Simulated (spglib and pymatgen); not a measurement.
```
CELL_PARAMETERS angstrom
      5.49817     0.00000     0.00000
     -2.74909     4.76155     0.00000
      0.00000     0.00000     4.46574
ATOMIC_POSITIONS crystal
  Zn 0.33333 0.66667 0.75000
  Zn 0.66667 0.33333 0.25000
  Pd 0.16832 0.33665 0.25000
  Pd 0.83168 0.66335 0.75000
  Pd 0.83168 0.16832 0.75000
  Pd 0.16832 0.83168 0.25000
  Pd 0.66335 0.83168 0.25000
  Pd 0.33665 0.16832 0.75000
```

### Question
Give the reciprocal lattice vectors (with 2π) and the volume of the Brillouin zone.

### Answer
rows in 1/Å:
```
1.1428  0.6598  0.0000
0.0000  1.3196  0.0000
0.0000  0.0000  1.4070
```

Zone volume 2.122 Å⁻³.

### Question
How many irreducible k-points remain of a Γ-centred 6×6×6 mesh, with time reversal?

### Answer
28 of 216.

### Question
Which high-symmetry points and path would a band plot use?

### Answer
One answer among several that fit: the path of Hinuma et al. (seekpath, lattice type hP2): Γ–M, M–K, K–Γ, Γ–A, A–L, L–H, H–A, L–M, H–K.

```tsv
point	k1	k2	k3
Γ	0.0000	0.0000	0.0000
M	0.5000	0.0000	0.0000
K	0.3333	0.3333	0.0000
A	0.0000	0.0000	0.5000
L	0.5000	0.0000	0.5000
H	0.3333	0.3333	0.5000
```

The structure is the DFT-relaxed one (GGA, GGA+U or r2SCAN) of Materials Project entry mp-971909. By spglib and pymatgen, symprec 0.01 Å.
